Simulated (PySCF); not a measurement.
PySCF input file for Al(Cl)(H)(SH) (AlClH2S), SMILES [SH][AlH][Cl], ADC(2)/aug-cc-pVDZ. The structure is a stationary point at PBE0-D3(BJ)/def2-TZVP. One conformer was computed; it need not be the lowest.

```python
import numpy as np
from pyscf import gto, scf, dft, adc

mol = gto.M(
    atom='''
    Al   -0.76351042   -0.03302722    0.00000000
    Cl    0.36112701   -1.79937286   -0.00000000
    H    -2.33086046   -0.08572036   -0.00000001
    S     0.28884418    1.86455668   -0.00000000
    H     1.49582984    1.27150601    0.00000001
    ''',
    basis='aug-cc-pVDZ',
    charge=0,
    spin=0,
    max_memory=1600,
    verbose=4,
)
mf = scf.RHF(mol)
mf.conv_tol = 1e-10
mf.max_cycle = 100
mf.kernel()
res = {}
for kind, nroots in (('ee', 6), ('ip', 6), ('ea', 2)):
    a = adc.ADC(mf).density_fit('aug-cc-pvdz-ri')
    a.method, a.method_type = 'adc(2)', kind
    e, v, p, x = a.kernel(nroots=nroots)
    res[kind] = (e * 27.211386245988, p)
for kind, (e, p) in res.items():
    print(kind, 'energies / eV', np.round(e, 3), 'strengths', np.round(p, 4))
```

Output:

```
PySCF version 2.14.0

[INPUT] verbose = 4
[INPUT] num. atoms = 5
[INPUT] num. electrons = 48
[INPUT] charge = 0
[INPUT] spin (= nelec alpha-beta = 2S) = 0
[INPUT] symmetry False subgroup None
[INPUT] Mole.unit = angstrom
[INPUT] Symbol           X                Y                Z      unit          X                Y                Z       unit  Magmom
[INPUT]  1 Al    -0.763510420000  -0.033027220000   0.000000000000 AA   -1.442825587052  -0.062412400456   0.000000000000 Bohr   0.0
[INPUT]  2 Cl     0.361127010000  -1.799372860000   0.000000000000 AA    0.682431145083  -3.400321901375   0.000000000000 Bohr   0.0
[INPUT]  3 H     -2.330860460000  -0.085720360000  -0.000000010000 AA   -4.404687903978  -0.161988003699  -0.000000018897 Bohr   0.0
[INPUT]  4 S      0.288844180000   1.864556680000   0.000000000000 AA    0.545836392875   3.523501468928   0.000000000000 Bohr   0.0
[INPUT]  5 H      1.495829840000   1.271506010000   0.000000010000 AA    2.826708726552   2.402798124638   0.000000018897 Bohr   0.0

nuclear repulsion = 167.461972996434
number of shells = 34
number of NR pGTOs = 172
number of NR cGTOs = 99
basis = aug-cc-pVDZ
ecp = {}


[settings echo left out]
init E= -1100.24340239586
  HOMO = -0.336769960264845  LUMO = 0.0150732000758593  gap/eV = 9.57414
cycle= 1 E= -1100.19753712601  delta_E= 0.0459  |g|= 0.316  |ddm|= 1.74
  HOMO = -0.396983475409218  LUMO = 0.0176331509899201  gap/eV = 11.28229
cycle= 2 E= -1100.23653251878  delta_E= -0.039  |g|= 0.122  |ddm|= 0.537
  HOMO = -0.399753785887081  LUMO = 0.0279128207550943  gap/eV = 11.63740
cycle= 3 E= -1100.24190713948  delta_E= -0.00537  |g|= 0.0273  |ddm|= 0.164
  HOMO = -0.396623571415873  LUMO = 0.0281538736937521  gap/eV = 11.55878
cycle= 4 E= -1100.24245073194  delta_E= -0.000544  |g|= 0.0051  |ddm|= 0.0706
  HOMO = -0.39695137383636  LUMO = 0.0281543528199442  gap/eV = 11.56772
cycle= 5 E= -1100.24247359569  delta_E= -2.29e-05  |g|= 0.00148  |ddm|= 0.0106
  HOMO = -0.396916899681165  LUMO = 0.0281065107617655  gap/eV = 11.56548
cycle= 6 E= -1100.24247559729  delta_E= -2e-06  |g|= 0.000413  |ddm|= 0.00284
  HOMO = -0.396940206073052  LUMO = 0.0281269165795366  gap/eV = 11.56667
cycle= 7 E= -1100.24247575452  delta_E= -1.57e-07  |g|= 7.12e-05  |ddm|= 0.00113
  HOMO = -0.396936539930027  LUMO = 0.0281256215927366  gap/eV = 11.56653
cycle= 8 E= -1100.24247575933  delta_E= -4.81e-09  |g|= 2.11e-05  |ddm|= 0.000165
  HOMO = -0.396935981095038  LUMO = 0.0281260751317709  gap/eV = 11.56653
cycle= 9 E= -1100.24247575978  delta_E= -4.48e-10  |g|= 6.24e-06  |ddm|= 5.33e-05
  HOMO = -0.396935476741697  LUMO = 0.0281260482711301  gap/eV = 11.56651
cycle= 10 E= -1100.24247575983  delta_E= -5.18e-11  |g|= 1.75e-06  |ddm|= 1.86e-05
  HOMO = -0.396935605519063  LUMO = 0.0281260677985289  gap/eV = 11.56652
Extra cycle  E= -1100.24247575983  delta_E= -2.5e-12  |g|= 8.35e-07  |ddm|= 3.38e-06
converged SCF energy = -1100.24247575983

******** <class 'pyscf.adc.radc.RADC'> ********
******** ADC Orbital Information ********
Number of Frozen Occupied Orbitals: 0
Number of Frozen Virtual Orbitals: 0
Number of Active Occupied Orbitals: 24
Number of Active Virtual Orbitals: 75
*****************************************
******** <class 'pyscf.df.df.DF'> ********
auxbasis = aug-cc-pvdz-ri
Reference correlation energy (doubles): -0.37573610
MP2 correlation energy of reference state (a.u.) = -0.37573610

******** <class 'pyscf.adc.radc_ee.RADCEE'> ********
max_space = 12
max_cycle = 50
conv_tol = 1e-08

*************************************************************
        ADC calculation summary (singlet states only)
*************************************************************
adc(2) root 0  |  Energy (Eh) =   0.2295036060  |  Energy (eV) =   6.24511122  |  Osc. strength = 0.10327726  |  conv = True
adc(2) root 1  |  Energy (Eh) =   0.2364867075  |  Energy (eV) =   6.43513109  |  Osc. strength = 0.06556565  |  conv = True
adc(2) root 2  |  Energy (Eh) =   0.2446830870  |  Energy (eV) =   6.65816593  |  Osc. strength = 0.02430820  |  conv = True
adc(2) root 3  |  Energy (Eh) =   0.2459672668  |  Energy (eV) =   6.69311024  |  Osc. strength = 0.00000331  |  conv = True
adc(2) root 4  |  Energy (Eh) =   0.2776667011  |  Energy (eV) =   7.55569579  |  Osc. strength = 0.29664741  |  conv = False
adc(2) root 5  |  Energy (Eh) =   0.2878601012  |  Energy (eV) =   7.83307233  |  Osc. strength = 0.00004397  |  conv = False

WARN: Davidson iterations for 2 root(s) did not converge!!!


******** <class 'pyscf.adc.radc.RADC'> ********
******** ADC Orbital Information ********
Number of Frozen Occupied Orbitals: 0
Number of Frozen Virtual Orbitals: 0
Number of Active Occupied Orbitals: 24
Number of Active Virtual Orbitals: 75
*****************************************
******** <class 'pyscf.df.df.DF'> ********
auxbasis = aug-cc-pvdz-ri
Reference correlation energy (doubles): -0.37573610
MP2 correlation energy of reference state (a.u.) = -0.37573610

******** <class 'pyscf.adc.radc_ip.RADCIP'> ********
max_space = 12
max_cycle = 50
conv_tol = 1e-08

*************************************************************
        ADC calculation summary (doublet states only)
*************************************************************
adc(2) root 0  |  Energy (Eh) =   0.3693009059  |  Energy (eV) =  10.04918951  |  Spec. factor = 1.80893376  |  conv = True
adc(2) root 1  |  Energy (Eh) =   0.4003376585  |  Energy (eV) =  10.89374256  |  Spec. factor = 1.80871597  |  conv = True
adc(2) root 2  |  Energy (Eh) =   0.4387340762  |  Energy (eV) =  11.93856231  |  Spec. factor = 1.80258942  |  conv = True
adc(2) root 3  |  Energy (Eh) =   0.4429063941  |  Energy (eV) =  12.05209686  |  Spec. factor = 1.79931196  |  conv = True
adc(2) root 4  |  Energy (Eh) =   0.4564490416  |  Energy (eV) =  12.42061107  |  Spec. factor = 1.82439073  |  conv = True
adc(2) root 5  |  Energy (Eh) =   0.5131478534  |  Energy (eV) =  13.96346433  |  Spec. factor = 1.79151799  |  conv = True

******** <class 'pyscf.adc.radc.RADC'> ********
******** ADC Orbital Information ********
Number of Frozen Occupied Orbitals: 0
Number of Frozen Virtual Orbitals: 0
Number of Active Occupied Orbitals: 24
Number of Active Virtual Orbitals: 75
*****************************************
******** <class 'pyscf.df.df.DF'> ********
auxbasis = aug-cc-pvdz-ri
Reference correlation energy (doubles): -0.37573610
MP2 correlation energy of reference state (a.u.) = -0.37573610

******** <class 'pyscf.adc.radc_ea.RADCEA'> ********
max_space = 12
max_cycle = 50
conv_tol = 1e-08

*************************************************************
        ADC calculation summary (doublet states only)
*************************************************************
adc(2) root 0  |  Energy (Eh) =   0.0103155048  |  Energy (eV) =   0.28069918  |  Spec. factor = 1.92536830  |  conv = True
adc(2) root 1  |  Energy (Eh) =   0.0172705892  |  Energy (eV) =   0.46995667  |  Spec. factor = 1.94916803  |  conv = True
ee energies / eV [6.245 6.435 6.658 6.693 7.556 7.833] strengths [0.1033 0.0656 0.0243 0.     0.2966 0.    ]
ip energies / eV [10.049 10.894 11.939 12.052 12.421 13.963] strengths [1.8089 1.8087 1.8026 1.7993 1.8244 1.7915]
ea energies / eV [0.281 0.47 ] strengths [1.9254 1.9492]
```

Convergence was not reached.
